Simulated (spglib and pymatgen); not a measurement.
# Ho2SnAu2: a form to analyse

Consider the following.

```yaml
crystal:
  lattice:
    - [7.92306, 0.00000, 0.00000]
    - [0.00000, 7.92306, 0.00000]
    - [0.00000, 0.00000, 7.48634]
  atoms:
    - { symbol: Ho, position: [0.84251, 0.15749, 0.50000] }
    - { symbol: Ho, position: [0.15749, 0.84251, 0.50000] }
    - { symbol: Ho, position: [0.34251, 0.34251, 0.00000] }
    - { symbol: Ho, position: [0.65749, 0.65749, 0.00000] }
    - { symbol: Ho, position: [0.68426, 0.68426, 0.50000] }
    - { symbol: Ho, position: [0.31574, 0.31574, 0.50000] }
    - { symbol: Ho, position: [0.81574, 0.18426, 0.00000] }
    - { symbol: Ho, position: [0.18426, 0.81574, 0.00000] }
    - { symbol: Sn, position: [0.50000, 0.00000, 0.25000] }
    - { symbol: Sn, position: [0.50000, 0.00000, 0.75000] }
    - { symbol: Sn, position: [0.00000, 0.50000, 0.25000] }
    - { symbol: Sn, position: [0.00000, 0.50000, 0.75000] }
    - { symbol: Au, position: [0.62757, 0.37243, 0.27808] }
    - { symbol: Au, position: [0.37243, 0.62757, 0.72192] }
    - { symbol: Au, position: [0.12757, 0.12757, 0.77808] }
    - { symbol: Au, position: [0.87243, 0.87243, 0.22192] }
    - { symbol: Au, position: [0.37243, 0.62757, 0.27808] }
    - { symbol: Au, position: [0.62757, 0.37243, 0.72192] }
    - { symbol: Au, position: [0.87243, 0.87243, 0.77808] }
    - { symbol: Au, position: [0.12757, 0.12757, 0.22192] }
```

Problem. Reduce this cell to its standard setting and name the space group.

Solution. Tetragonal, point group 4/mmm, Pearson symbol tP20; the primitive cell holds 20 atoms. Sites, in one of the equivalent choices of origin:

Space group P4₂/mnm (No. 136); a = b = 7.923 Å, c = 7.486 Å, α = β = γ = 90.00°

```tsv
atom	site	symmetry	x	y	z
Ho	4f	m.2m	0.3425	0.3425	0.0000
Ho	4g	m.2m	0.3157	0.3157	0.5000
Sn	4d	-4..	0.0000	0.5000	0.2500
Au	8j	..m	0.1276	0.1276	0.2219
```

Coordinates from mp-1188895 of the Materials Project (computed, not measured). Worked out with spglib and pymatgen to 0.01 Å.
